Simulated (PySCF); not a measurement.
Gas-phase reaction: SiF₄ + 2 H₂ → SiH₄ + 2 F₂

Computed with PySCF (xtb for GFN2) and rigid-rotor harmonic-oscillator thermochemistry at 1 bar. Table values come from the NASA 1993 polynomials. † marks an energy on the PBE0/def2-TZVP geometry and frequencies; other levels use their own. MP2 freezes the core. All species are closed-shell singlets. MP2 isn't extrapolated to the basis-set limit.

```
level              ΔH°(298 K), kJ
-----------------  --------------
table                      1649.3
GFN2-xTB                   1216.7
MP2/def2-SVP†                   …
MP2/def2-TZVPP†                 …
PBE/def2-SVP               1431.0
PBE0/def2-QZVP†            1592.9
PBE0/def2-SVP†                  …
PBE0/def2-TZVP                  …
r2SCAN/def2-TZVP†          1610.5
```

Fill in the missing entries.


- MP2/def2-SVP†, ΔH°(298 K), kJ: 1582.5
- MP2/def2-TZVPP†, ΔH°(298 K), kJ: 1696.1
- PBE0/def2-SVP†, ΔH°(298 K), kJ: 1485.1
- PBE0/def2-TZVP, ΔH°(298 K), kJ: 1579.1
